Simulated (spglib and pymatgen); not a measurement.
```cif
data_Ho3Pd3Zn3
_chemical_formula_sum 'Ho3 Zn3 Pd3'
_space_group_name_H-M_alt 'P-62m'
_space_group_IT_number 189
_space_group_name_Hall 'P -6 -2'
_cell_length_a 7.20862
_cell_length_b 7.20862
_cell_length_c 3.83550
_cell_angle_alpha 90.000
_cell_angle_beta 90.000
_cell_angle_gamma 120.000
loop_
_atom_site_label
_atom_site_type_symbol
_atom_site_symmetry_multiplicity
_atom_site_Wyckoff_symbol
_atom_site_fract_x
_atom_site_fract_y
_atom_site_fract_z
_atom_site_occupancy
Ho1 Ho 3 f 0.00000 0.59586 0.00000 1
Zn1 Zn 3 g 0.74920 0.74920 0.50000 1
Pd1 Pd 1 a 0.00000 0.00000 0.00000 1
Pd2 Pd 2 d 0.33333 0.66667 0.50000 1
```

**Question.** Describe the stacking of atomic layers parallel to (101) and the surface mesh of an ideal cut.

**Answer.** Surface mesh 7.209 Å × 8.165 Å, angle 116.2°, area 52.82 Å². The stacking repeats (up to a lateral shift) every 3.268 Å. Layers (atoms within 0.1 Å grouped), per mesh:

```json
[
 {"layer": "1", "height (Å)": "0.00", "atoms": "Pd Ho", "gap to next (Å)": "0.54"},
 {"layer": "2", "height (Å)": "0.54", "atoms": "Pd", "gap to next (Å)": "0.27"},
 {"layer": "3", "height (Å)": "0.81", "atoms": "Zn", "gap to next (Å)": "0.51"},
 {"layer": "4", "height (Å)": "1.32", "atoms": "Ho", "gap to next (Å)": "0.31"},
 {"layer": "5", "height (Å)": "1.63", "atoms": "Zn", "gap to next (Å)": "0.31"},
 {"layer": "6", "height (Å)": "1.95", "atoms": "Ho", "gap to next (Å)": "0.51"},
 {"layer": "7", "height (Å)": "2.45", "atoms": "Zn", "gap to next (Å)": "0.27"},
 {"layer": "8", "height (Å)": "2.72", "atoms": "Pd", "gap to next (Å)": "0.54"}
]
```

Coordinates from mp-1079329 of the Materials Project (computed, not measured). Analysis: spglib and pymatgen, 0.01 Å.
